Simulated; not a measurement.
Defect migration in amorphous Si30O12N32 (a melt-quenched model of 74 atoms): interstitial H, charge state -1. Calculation: PBE, PAW (plane waves to 420 eV).

74-site cell at the glass model's own volume, the Γ point alone, smearing 0.01 eV, spin-restricted, no finite-size correction. Energies are static. This is one neighbourhood of one small, fast-quenched model, and the added charge may sit on a native defect of the glass. The charge state is imposed; whether it is stable for some Fermi level was not computed. Sites that were not tried may lie lower.

The step: several atoms move together, H the farthest; the atom moves 3.73 Å along (-0.04, -0.37, -0.13) of the unit cell; the moving atom starts with neighbours N at 1.04 Å and ends with N at 1.02; O at 1.96 Å. On the band's own sampling the forward barrier is 2.41 eV. Harmonic modes of the moving H atom alone, all others held, come from finite differences of 0.015 Å. The saddle point's order was not checked.

Task: Which three frequencies does the atom have at the start and at the saddle point?

Result: start 15.9, 33.9, 89.5 THz; saddle point 33.3i, 27.6 and 55.7 THz.

Task: What attempt frequency and zero-point change of the barrier follow from these modes alone, and what classical rate at 1000 K?

Result: ν = (15.9 × 33.9 × 89.5) / (27.6 × 55.7) ≈ 31 THz. The zero-point energy changes the barrier by h/2 × (83.2 − 139.3) THz = -0.116 eV. The classical rate is ν exp(−2.41/0.0862) ≈ 20 s⁻¹. One atom's modes give a rough prefactor, not that of the whole cell.
